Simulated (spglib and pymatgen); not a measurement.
Space group P6₃/mmc (No. 194); a = 8.2783 Å, b = 8.2783 Å, c = 6.9936 Å, α = 90.00°, β = 90.00°, γ = 120.00°

```
atom  site  symmetry       x       y       z
----  ----  --------  ------  ------  ------
Cs      2d      -6m2  0.6667  0.3333  0.2500
Mn      2a      -3m.  0.0000  0.0000  0.0000
I       6h       mm2  0.1627  0.3254  0.2500
```

### Question
What layers does a cut along (101) meet, and what is the surface unit cell?

### Answer
Surface mesh 8.278 Å × 10.837 Å, angle 112.5°, area 82.91 Å². The stacking repeats (up to a lateral shift) every 5.006 Å. Layers (atoms within 0.1 Å grouped), per mesh:

```tsv
layer	height (Å)	atoms	formal charge	gap to next (Å)
1	0.02	Cs I	0	0.40
2	0.42	Mn	+2	0.40
3	0.81	I Cs	0	1.67
4	2.48	I2	-2	0.44
5	2.92	Mn	+2	0.44
6	3.36	I2	-2	1.67
```

With formal charges Cs +1, Mn +2, I -1: every repeat unit of whole layers carries a dipole, Tasker type III (polar); the ideal cut needs charge compensation.

Structure: Materials Project mp-540609, relaxed with DFT. Analysis: spglib and pymatgen, 0.01 Å.
